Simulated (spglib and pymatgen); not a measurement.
An unreduced description of a crystal follows.

```
Hf2SiAs3
1.0
    0.00000     0.00000     8.16616
    3.64097     3.64097    -8.16616
   -3.64097     3.64097     8.16616
As Hf Si
6 4 2
Direct
  0.01797   0.11834   0.06524
  0.90413   0.86834   0.31524
  0.63181   0.36834   0.31524
  0.90413   0.36834   0.81524
  0.01797   0.61834   0.56524
  0.63181   0.86834   0.81524
  0.28349   0.86834   0.81524
  0.28349   0.36834   0.31524
  0.25245   0.86834   0.31524
  0.25245   0.36834   0.81524
  0.51797   0.11834   0.56524
  0.51797   0.61834   0.06524
```

### Question
Determine the space group and list the independent atoms.

### Answer
Tetragonal, point group -42m, Pearson symbol tP6; the primitive cell holds 6 atoms. Sites, in one of the equivalent choices of origin:

Space group P-4m2 (No. 115); a = b = 3.6410 Å, c = 8.1662 Å, α = β = γ = 90.00°

```tsv
atom	site	symmetry	x	y	z
Hf	2g	2mm.	0.0000	0.5000	0.2655
Si	1b	-4m2	0.5000	0.5000	0.0000
As	2g	2mm.	0.5000	0.0000	0.3862
As	1a	-4m2	0.0000	0.0000	0.0000
```

Structure: Materials Project mp-1224317, relaxed with DFT. (spglib and pymatgen; tolerance 0.01 Å.)
